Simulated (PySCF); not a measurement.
C4H10BeO, SMILES C[C](C)(C)[Be][OH] at its GFN2-xTB optimised geometry (Å):

```
16

Be     0.5644     0.0217     0.0000
C     -1.1874     0.0350     0.0045
C     -1.7822    -1.2952    -0.4850
C     -1.7537     0.2854     1.4114
C     -1.7519     1.1375    -0.9059
H     -2.8742    -1.2529    -0.4734
H     -1.4713    -2.1209     0.1513
H     -1.4652    -1.5154    -1.5021
H     -1.4413    -0.4936     2.1034
H     -1.4157     1.2416     1.8050
H     -2.8463     0.2973     1.3875
H     -1.4146     2.1209    -0.5854
H     -1.4373     0.9928    -1.9371
H     -2.8445     1.1311    -0.8821
O      1.9322     0.0217     0.0000
H      2.8742     0.0216    -0.0011
```

Method: PBE0/def2-TZVP (PySCF 2.14.0). Cells within 0.4 Å of a nucleus heavier than hydrogen are left out (blank, or x).

Map of the LUMO amplitude (bohr^(-3/2)) on the plane z = 0.0 Å; orbital energy -0.08 eV, overall sign arbitrary:

```
|66666666666666666666666666666|
|66666666666666666666666666666|
|66666666666666666666666666666|
|66666666666677777777666666666|
|66666666666777777777776666666|
|66666666667777777777777766666|
|66666666667777777777777776666|
|66666666667777788877777777666|
|66666666667777788887777777766|
|66666666666677788888788877776|
|66666666666667788887778887776|
|66666666666556788877778888777|
|66666677776445678865468888877|
|66666677787x135xx75xx48998877|
|6666667788xx035xx64xx38999877|
|66666677776213567752147998877|
|66666667775445678865567888877|
|66666666665556788877778888777|
|66666665555567788887778887776|
|66666655545667788888788877776|
|66666655556677788887777777766|
|66666666566777777777777777666|
|66666666666777777777777776666|
|66666666666777777777777766666|
|66666666666677777777776666666|
|66666666666667777777666666666|
|66666666666666666666666666666|
|66666666666666666666666666666|
|66666666666666666666666666666|
```
Scale: ten equal steps from -0.094 (start of '0') to 0.057 (end of '9'), in the order '0123456789'; x runs from -5.00 to 5.00, y from -5.00 (bottom) to 5.00 (top).
